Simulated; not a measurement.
# 2H-TaSe2 bilayer (AA) in a perpendicular field, part 2 of 3

What dipole does a perpendicular field induce in the 2H-TaSe2 bilayer (AA)? A positive field points along +c.

Plane-wave DFT, PBE-D3(BJ), built-in PAW.

So far. Step 2 (Relaxing the slab): The lattice constant a goes from 3.470 to 3.430 Å.

## Step 3: Single point, field 0, start network

A sawtooth potential applies the field, turning back in the middle of the vacuum. With the dipole correction the typed value is the field outside the slab. The induced dipole is small, so the SCF threshold is tight.

The cell differs from the one that the last finished run ended in (c 52.235 → 28.201 Å).

Contents of input.yaml:

```yaml
crystal:
  lattice:
    - [3.4304002185, 0.0, 0.0]
    - [-1.7152001092, 2.9708137343, 0.0]
    - [0.0, 0.0, 28.2014749979]
  atoms:
    - { symbol: Se, position: [0.3333333333, 0.6666666667, 0.319132244] }
    - { symbol: Ta, position: [0.0, 0.0, 0.3790158286] }
    - { symbol: Se, position: [0.3333333333, 0.6666666667, 0.4383790844] }
    - { symbol: Se, position: [0.3333333333, 0.6666666667, 0.5616209158] }
    - { symbol: Ta, position: [0.0, 0.0, 0.6209841715] }
    - { symbol: Se, position: [0.3333333333, 0.6666666667, 0.680867756] }
kpoints:
  mp_grid: { grid: [18, 18, 1] }
  band_path:
    path: [[0, 0, 0], [0.5, 0, 0], [0.33333333, 0.33333333, 0], [0, 0, 0]]
    npoints: 16
hamiltonian:
  xc: pbe
  dispersion: d3bj
scf:
  occupations: { method: fermi_dirac, width: 0.02585 }
  convergence: { dr2_threshold: 1.0e-10 }
efield:
  axis: 3
  dipole_correction: true
  ramp_position: 0.97
  ramp_width: 0.06
  amplitude: 0
output:
  dos: { projected: true, e_range: [-6, 5] }
  bader: true
  write_potential: true
  write_density: true
  volumetric_format: npy
  elf: true
```

Run with:

```console
> dft run input.yaml --threads 4 --pin off --max-ram 12288MiB --backend cpu --events-out ev --progress --plain --runs-dir out
```

Numbers of over 12 decimals in the logs are rounded to 6 here.

The log of the run:

```text
[...]
Crystal: 6 atoms, lattice volume = 287.403 Å³
Basis set: ecut = 420 eV, 5603 PW (Γ)
Bands: 54, of which v1, the nominal top of the filled ones, is band 45 counted from 1 (44 counted from 0)
Symmetry: 6 space group operations
k-points: 37 of 324 (time reversal used)
[...]
SCF iter   1: F=—  HF=-41747.844116 eV  |F-HF|=—  |Δ(HF+E_count)|=         —  Δρ=3.06e-3  dr2=1.56e-1  ethr=1.77e-3  p=-0.000 e·Å  D=-9.66e-11 V/Å  ΔV_dip=0.00 eV  dr2_dipole=2.26e-6  V_vac-E_F(+/−)=4.88/4.88 eV  ⟨swp⟩=7.6  Hψ=7466  notcnv=0  defer=4
efield: sawtooth ramp at fractional position 0.9700 (set: `efield.ramp_position`, or a place that a band, a saddle search or an elastic batch's reference lends), width 0.0600; the density the first Hamiltonian is built on has a dipole p = -0.000 e·Å; the dipole correction subtracts the counter field D = -9.66e-11 V/Å, which shifts the + side's vacuum level by +0.00 eV against the − side's; the planar-averaged density in the ramp window peaks in size at 2.7e-5 e/Å³
[...]
SCF iter   2: F=—  HF=-41747.846840 eV  |F-HF|=—  |Δ(HF+E_count)|=   2.72e-3  Δρ=1.54e-3  dr2=1.85e-2  ethr=1.73e-4  p=0.000 e·Å  D=1.05e-5 V/Å  ΔV_dip=-0.00 eV  dr2_dipole=6.24e-7  V_vac-E_F(+/−)=5.52/5.52 eV  ⟨swp⟩=2.9  Hψ=3134  notcnv=0  defer=84
[...]
SCF iter  10: F=-41747.843644 eV  HF=-41747.843644 eV  |F-HF|=2.04e-10  |Δ(HF+E_count)|=  3.49e-10  Δρ=1.78e-7  dr2=8.25e-11  ethr=1.00e-12  p=0.000 e·Å  D=1.07e-8 V/Å  ΔV_dip=-0.00 eV  dr2_dipole=5.19e-15  V_vac-E_F(+/−)=5.39/5.39 eV  ⟨swp⟩=9.5  Hψ=7810  notcnv=0
SCF 1 converged in 10 iterations: F = -41747.843644 eV  dr2 = 8.25e-11
[...]
NSCF: frozen V_eff on 49 k-points
efield: sawtooth ramp at fractional position 0.9700 (kept from the solve that this one continues, or follows in the run), width 0.0600; the density the first Hamiltonian is built on has a dipole p = 0.000 e·Å; the dipole correction subtracts the counter field D = 1.07e-8 V/Å, which shifts the + side's vacuum level by -0.00 eV against the − side's; the planar-averaged density in the ramp window peaks in size at 1.9e-5 e/Å³
[...]
SCF converged after 10 iterations
Free energy (F): -41747.843644 eV
[...]
Internal energy: -41747.831770 eV  (E = F + TS)
E sigma→0 (E₀):  -41747.837707 eV
Entropy (-TS):   -0.011874 eV (-1.979 meV/atom)
Fermi energy:    2.195051 eV
Dipole field:    D = 0.000000 V/Å  (p = 0.000000 e·Å, saw-weighted, corrected)
Work function:   Φ+ = 5.3933 eV   Φ− = 5.3933 eV
Levels:          The Fermi level and band energies are counted from a zero that moves with the ramp; work functions are not
[...]
--- Band table (eV; the first three rows and the last of 37) ---
  k-point 0: bands = [... 41 lower, 1.3699, 1.3979, 1.3979, 2.6432, 3.1941, 5.4091, 5.4091, 5.4757, ... 5 higher]
  k-point 1: bands = [... 41 lower, 1.3208, 1.3222, 1.4723, 2.6308, 3.1445, 5.2717, 5.3639, 5.3736, ... 5 higher]
  k-point 2: bands = [... 41 lower, 1.1165, 1.1724, 1.5108, 2.5720, 2.9819, 4.9534, 5.1747, 5.2075, ... 5 higher]
  k-point 36: bands = [... 41 lower, -0.5197, 0.1448, 0.7167, 2.8338, 2.9106, 4.4393, 4.4433, 5.6291, ... 5 higher]
--- Bader charges: 6 sites ---
  site symbol  charge [e]  shift [e]
     0     Se     -0.7597     0.0026
     1     Ta      1.5239     0.0053
     2     Se     -0.7642     0.0026
     3     Se     -0.7642     0.0026
     4     Ta      1.5239     0.0053
     5     Se     -0.7596     0.0026
  estimated error of the sums over rays = 8.1e-4 e
```

It took 27 s on 4 threads of Intel Xeon Platinum 8488C (Sapphire Rapids), shared host; peak memory 1.1 GiB; 1.8 min of CPU time.

Reading the cycles: dr2 is the Hartree energy of the density residual (eV), the measure of convergence; HF is the Harris–Foulkes estimate of the energy, which meets the free energy F at convergence.

This step gave:

```yaml
energy_at_zero_smearing: -41747.8377 eV
work_function_upper_face: 5.393 eV
dipole_along_the_normal: 1.45e-7 e·Å
```

Running mean over a fixed 2.8 Å (it still follows the layers) of the planar mean; the ramp of the sawtooth is left out. Table of electron's electrostatic potential energy less the Fermi level by z:

z (Å), electron's electrostatic potential energy less the Fermi level (eV) and a bar from the least value:
```
        4       5.39 ##############################
        5       5.39 ##############################
        6       5.35 ##############################
        7       4.42 ############################
        8       1.25 #####################
        9      -3.07 ###########
       10      -7.93 #
       11      -8.25 
       12      -5.62 ######
       13      -0.29 #################
       14       1.82 ######################
       15       0.39 ###################
       16      -4.30 #########
       17      -8.14 
       18      -8.12 
       19      -4.38 #########
       20       0.53 ###################
       21       3.87 ###########################
       22       5.31 ##############################
       23       5.39 ##############################
       24       5.39 ##############################
       25       5.39 ##############################
```

The density of states has structure finer than the step of the table below, so its rows give means over 0.25 eV, whole bins alone (the curve runs from -6 to 1.99 eV). Peaks (eV: height): -4.210: 9.89, -3.850: 13.4, -2.860: 8.44, -2.720: 14.3, -1.920: 11.4, -1.310: 11.9, -1.040: 8.24.

Density of states against energy, zero at the Fermi level; means over each step:

```
energy (eV)  density of states (states/eV a cell)
      -5.75                                 0.412
      -5.50                                  2.22
      -5.25                                  3.07
      -5.00                                  4.35
      -4.75                                  4.14
      -4.50                                  5.06
      -4.25                                  5.25
      -4.00                                  4.40
      -3.75                                  5.27
      -3.50                                  6.08
      -3.25                                  2.03
      -3.00                                  3.15
      -2.75                                  6.93
      -2.50                                  6.52
      -2.25                                  4.09
      -2.00                                  5.16
      -1.75                                  7.02
      -1.50                                  6.27
      -1.25                                  7.90
      -1.00                                  4.91
      -0.75                                  2.53
      -0.50                                 0.902
      -0.25                                  3.98
       0.00                                  5.42
       0.25                                  3.17
       0.50                                  1.71
       0.75                                 0.500
       1.00                                 0.196
       1.25                                     0
```

Projected DOS per atom over height of the atomic layer and energy from the Fermi level. Layers: Se Ta Se Se Ta Se from below.

Values in states/eV, 22 rows by 6 columns, each cell a mean:
```
0.00 0.00 0.00 0.00 0.00 0.00
0.00 0.00 0.00 0.00 0.00 0.00
0.00 0.03 0.01 0.01 0.03 0.00
0.02 0.23 0.06 0.06 0.23 0.02
0.15 0.96 0.15 0.15 0.96 0.15
0.30 1.89 0.33 0.33 1.89 0.30
0.17 0.88 0.16 0.16 0.88 0.17
0.47 0.14 0.39 0.39 0.14 0.47
1.20 0.54 1.15 1.15 0.54 1.20
1.41 0.89 1.15 1.15 0.89 1.41
1.19 0.91 1.17 1.17 0.91 1.19
0.64 0.63 0.66 0.66 0.63 0.64
1.11 1.04 1.15 1.15 1.04 1.11
0.85 0.52 0.79 0.79 0.52 0.85
0.57 0.46 0.52 0.52 0.46 0.57
0.88 0.69 0.87 0.87 0.69 0.88
0.98 0.71 1.01 1.01 0.71 0.98
0.90 0.74 0.98 0.98 0.74 0.90
0.64 0.72 0.75 0.75 0.72 0.64
0.56 0.61 0.71 0.71 0.61 0.56
0.35 0.36 0.45 0.45 0.36 0.35
0.03 0.03 0.04 0.04 0.03 0.03
```
Columns: height of the atomic layer (Å) from 9 to 19.2 (not evenly spaced); rows upwards: energy from the Fermi level (eV) from -5.96 to 1.96.

Electronic bands along the path, in eV, zero at the Fermi level:

```
  point  band 41  band 42  band 43  band 44  band 45  band 46  band 47  band 48
      Γ    -0.83    -0.83    -0.80    -0.80     0.45     1.00     3.21     3.21
halfway    -1.60    -1.32    -1.29    -0.98    -0.17    -0.02     2.47     2.89
      M    -1.93    -1.31    -0.90    -0.83    -0.46    -0.25     3.24     3.25
halfway    -2.45    -2.30    -1.89    -1.33     0.16     0.28     2.89     2.93
      K    -2.86    -2.71    -2.05    -1.48     0.64     0.72     2.24     2.25
halfway    -1.70    -1.64    -1.24    -0.76    -0.11     0.00     2.24     2.58
      Γ    -0.83    -0.83    -0.80    -0.80     0.45     1.00     3.21     3.21
```

ELF in the ca plane at fractional y = 0.667, with atoms of Se within 0.2 Å of it. It is the smooth field of the valence electrons, not physical close to the nuclei.

Ten even steps from '0' (0.00) to '9' (0.88), each cell a mean:
```
00000000000000000123432122124432100012343212
00000000000000000011221122112210000001122112
00000000000000012456664211246665300135666321
00000000000000247888887422578888720388888741
00000000000002479997677523687689941599767752
00000000000012589984147523674159941698315752
00000000000002579995367523675369941699536752
00000000000001368998888522688889831589888752
00000000000000125678876311367887510267887521
```
Columns run along c (16.0 Å, from fractional 0.07 to 0.63 of the cell), rows up along a (3.4 Å). Atoms in or near the plane, at fractional coordinates: Se at (0.32, 0.33), Se at (0.44, 0.33), Se at (0.56, 0.33).

Electrostatic potential energy in the ca plane at fractional y = 0.667, with atoms of Se within 0.2 Å of it. With pseudopotentials it is smooth inside the atoms' cores, unlike the true potential.

Values in eV, 5 rows by 16 columns, each cell a mean:
```
  8   8   8   8   8   7   6   4  -5  -7   4   6   7   6   4  -7
  8   8   8   8   8   7   4  -1  -2  -3  -1   3   7   3  -1  -3
  8   8   8   8   8   7  -6 -12  -3  -1 -13  -8   6  -8 -13  -1
  8   8   8   8   8   7  -7  -8  -4  -2 -10  -9   6  -9 -10  -2
  8   8   8   8   8   7   1  -9  -1  -1  -9  -1   6  -1  -9  -1
```
Columns run along c (16.0 Å, from fractional 0.07 to 0.63 of the cell; values clipped at the 3rd and 97th percentile), rows up along a (3.4 Å). Atoms in or near the plane, at fractional coordinates: Se at (0.32, 0.33), Se at (0.44, 0.33), Se at (0.56, 0.33).

Valence density in the ca plane at fractional y = 0.667, with atoms of Se within 0.2 Å of it. It is the smooth field of the valence electrons, not physical close to the nuclei.

Ten steps, logarithmic in the rise over the least value, from '0' (0 e/Å³) to '9' (34 e/Å³), each cell a mean:
```
00000000000000000000011111111000000000001111
00000000000000000000001111110000000000000112
00000000000000000001111111111110000000111111
00000000000000000012221111112221000011222111
00000000000000000135642111125652100013664211
00000000000000000258972111137984100125996311
00000000000000000247862111136873100024886211
00000000000000000123432111123432100012343211
00000000000000000011111111111111000001111111
```
Columns run along c (16.0 Å, from fractional 0.07 to 0.63 of the cell), rows up along a (3.4 Å). Atoms in or near the plane, at fractional coordinates: Se at (0.32, 0.33), Se at (0.44, 0.33), Se at (0.56, 0.33).

The work function of the upper face is 5.39 eV.

## Step 4: Atoms held, field 0.03 V/Å

Edit input.yaml of step 3 so:

```diff
@@ -28,6 +28,4 @@
   ramp_width: 0.06
-  amplitude: 0
+  amplitude: 0.03
 output:
-  dos: { projected: true, e_range: [-6, 5] }
-  bader: true
   write_potential: true
@@ -35,2 +33 @@
   volumetric_format: npy
-  elf: true
```

The log of the run:

```text
[...]
Crystal: 6 atoms, lattice volume = 287.403 Å³
Basis set: ecut = 420 eV, 5603 PW (Γ)
Bands: 54, of which v1, the nominal top of the filled ones, is band 45 counted from 1 (44 counted from 0)
Symmetry: 6 space group operations
k-points: 37 of 324 (time reversal used)
[...]
k-point 0: bands = [... 41 lower, 1.3699, 1.3979, 1.3979, 2.6432, 3.1940, 5.4090, 5.4090, 5.4757, ... 5 higher]
  k-point 1: bands = [... 41 lower, 1.3207, 1.3222, 1.4723, 2.6308, 3.1445, 5.2717, 5.3634, 5.3740, ... 5 higher]
  k-point 2: bands = [... 41 lower, 1.1165, 1.1724, 1.5108, 2.5719, 2.9818, 4.9533, 5.1745, 5.2077, ... 5 higher]
  k-point 36: bands = [... 41 lower, -0.5197, 0.1448, 0.7167, 2.8338, 2.9106, 4.4393, 4.4433, 5.6290, ... 5 higher]
[key lines of the parts left out:]
SCF converged after 12 iterations
Free energy (F): -41747.843958 eV
Fermi energy:    2.195023 eV
Dipole field:    D = 0.013188 V/Å  (p = 0.020947 e·Å, saw-weighted, corrected)
```

Wall time 17 s (4 threads); peak memory 1 GiB.

The dipole is 0.0209 e·Å.

## Step 5: Single point, field -0.03 V/Å

Edit input.yaml of step 4 so:

```diff
@@ -28,3 +28,3 @@
   ramp_width: 0.06
-  amplitude: 0.03
+  amplitude: -0.03
 output:
```

The log of the run:

```text
[...]
Crystal: 6 atoms, lattice volume = 287.403 Å³
Basis set: ecut = 420 eV, 5603 PW (Γ)
Bands: 54, of which v1, the nominal top of the filled ones, is band 45 counted from 1 (44 counted from 0)
Symmetry: 6 space group operations
k-points: 37 of 324 (time reversal used)
[...]
k-point 0: bands = [... 41 lower, 1.3699, 1.3979, 1.3979, 2.6432, 3.1940, 5.4090, 5.4090, 5.4757, ... 5 higher]
  k-point 1: bands = [... 41 lower, 1.3207, 1.3222, 1.4723, 2.6308, 3.1445, 5.2717, 5.3634, 5.3740, ... 5 higher]
  k-point 2: bands = [... 41 lower, 1.1165, 1.1724, 1.5108, 2.5719, 2.9818, 4.9533, 5.1745, 5.2077, ... 5 higher]
  k-point 36: bands = [... 41 lower, -0.5197, 0.1448, 0.7167, 2.8338, 2.9106, 4.4393, 4.4433, 5.6290, ... 5 higher]
[key lines of the parts left out:]
SCF converged after 12 iterations
Free energy (F): -41747.843958 eV
Fermi energy:    2.195023 eV
Dipole field:    D = -0.013188 V/Å  (p = -0.020947 e·Å, saw-weighted, corrected)
```

Wall time 17 s (4 threads); peak memory 1 GiB; 66 s of CPU time.

The dipole is -0.0209 e·Å.

## Step 6: Atoms held, field 0.15 V/Å

Edit input.yaml of step 5 so:

```diff
@@ -26,5 +26,5 @@
   dipole_correction: true
-  ramp_position: 0.97
-  ramp_width: 0.06
-  amplitude: -0.03
+  ramp_position: 0.961
+  ramp_width: 0.078
+  amplitude: 0.15
 output:
```

The log of the run:

```text
[...]
Crystal: 6 atoms, lattice volume = 287.403 Å³
Basis set: ecut = 420 eV, 5603 PW (Γ)
Bands: 54, of which v1, the nominal top of the filled ones, is band 45 counted from 1 (44 counted from 0)
Symmetry: 6 space group operations
k-points: 37 of 324 (time reversal used)
[...]
k-point 0: bands = [... 41 lower, 1.3688, 1.3976, 1.3976, 2.6423, 3.1934, 5.4083, 5.4083, 5.4742, ... 5 higher]
  k-point 1: bands = [... 41 lower, 1.3204, 1.3213, 1.4717, 2.6299, 3.1438, 5.2706, 5.3566, 5.3787, ... 5 higher]
  k-point 2: bands = [... 41 lower, 1.1162, 1.1715, 1.5102, 2.5712, 2.9812, 4.9517, 5.1696, 5.2105, ... 5 higher]
  k-point 36: bands = [... 41 lower, -0.5201, 0.1440, 0.7162, 2.8331, 2.9100, 4.4385, 4.4427, 5.6281, ... 5 higher]
[key lines of the parts left out:]
SCF converged after 12 iterations
Free energy (F): -41747.851499 eV
Fermi energy:    2.194346 eV
Dipole field:    D = 0.065946 V/Å  (p = 0.104742 e·Å, saw-weighted, corrected)
```

Wall time 17 s (4 threads); peak memory 1 GiB.

The dipole is 0.105 e·Å.

## Step 7: Atoms held, field 0.25 V/Å

Edit input.yaml of step 6 so:

```diff
@@ -28,3 +28,3 @@
   ramp_width: 0.078
-  amplitude: 0.15
+  amplitude: 0.25
 output:
```

The log of the run:

```text
[...]
Crystal: 6 atoms, lattice volume = 287.403 Å³
Basis set: ecut = 420 eV, 5603 PW (Γ)
Bands: 54, of which v1, the nominal top of the filled ones, is band 45 counted from 1 (44 counted from 0)
Symmetry: 6 space group operations
k-points: 37 of 324 (time reversal used)
[...]
k-point 0: bands = [... 41 lower, 1.3669, 1.3968, 1.3968, 2.6407, 3.1922, 5.4069, 5.4069, 5.4715, ... 5 higher]
  k-point 1: bands = [... 41 lower, 1.3197, 1.3197, 1.4705, 2.6284, 3.1426, 5.2687, 5.3481, 5.3830, ... 5 higher]
  k-point 2: bands = [... 41 lower, 1.1156, 1.1699, 1.5090, 2.5697, 2.9800, 4.9487, 5.1618, 5.2143, ... 5 higher]
  k-point 36: bands = [... 41 lower, -0.5208, 0.1426, 0.7153, 2.8317, 2.9087, 4.4370, 4.4415, 5.6264, ... 5 higher]
[key lines of the parts left out:]
SCF converged after 12 iterations
Free energy (F): -41747.865465 eV
Fermi energy:    2.193087 eV
Dipole field:    D = 0.109919 V/Å  (p = 0.174584 e·Å, saw-weighted, corrected)
```

Elapsed: 18 s, on 4 threads; peak memory 1 GiB; 71 s of CPU time.

The dipole is 0.175 e·Å.

## Step 8: Single point, field -0.25 V/Å

Edit input.yaml of step 7 so:

```diff
@@ -28,4 +28,6 @@
   ramp_width: 0.078
-  amplitude: 0.25
+  amplitude: -0.25
 output:
+  dos: { projected: true, e_range: [-6, 5] }
+  bader: true
   write_potential: true
@@ -33 +35,2 @@
   volumetric_format: npy
+  elf: true
```

The log of the run:

```text
[...]
Crystal: 6 atoms, lattice volume = 287.403 Å³
Basis set: ecut = 420 eV, 5603 PW (Γ)
Bands: 54, of which v1, the nominal top of the filled ones, is band 45 counted from 1 (44 counted from 0)
Symmetry: 6 space group operations
k-points: 37 of 324 (time reversal used)
[...]
k-point 36: bands = [... 41 lower, -0.5208, 0.1426, 0.7153, 2.8317, 2.9087, 4.4370, 4.4415, 5.6264, ... 5 higher]
--- Bader charges: 6 sites ---
  site symbol  charge [e]  shift [e]
     0     Se     -0.7473     0.0026
     1     Ta      1.5257     0.0052
     2     Se     -0.7647     0.0026
     3     Se     -0.7637     0.0026
     4     Ta      1.5219     0.0053
     5     Se     -0.7719     0.0026
  estimated error of the sums over rays = 8.3e-4 e
[key lines of the parts left out:]
SCF converged after 12 iterations
Free energy (F): -41747.865465 eV
Fermi energy:    2.193087 eV
Dipole field:    D = -0.109919 V/Å  (p = -0.174584 e·Å, saw-weighted, corrected)
```

Wall time 30 s (4 threads); peak memory 1.1 GiB.

The dipole is -0.175 e·Å.

(Continued in part 3 of 3.)

[Logs are printed without paths, hosts, clocks, repeated set-up lines and the standing remarks that a program may print on its own settings, such as how far it seeks lower states.]

[Hosts, paths, dates, database ids (printed as entryN), source tags and the programs' standing remarks are cut or masked in the printed files.]

[Maps of the electrostatic potential energy from the program leave out the sawtooth potential of an applied field or a dipole correction, so their vacuum need not be flat; planar profiles and work functions include it.]

[The density of states shown here was stored with 400 of the rows of the run's finer table, so its peaks can read low, often by over a quarter, or be missed, and its means over a window can be off by a tenth or more.]
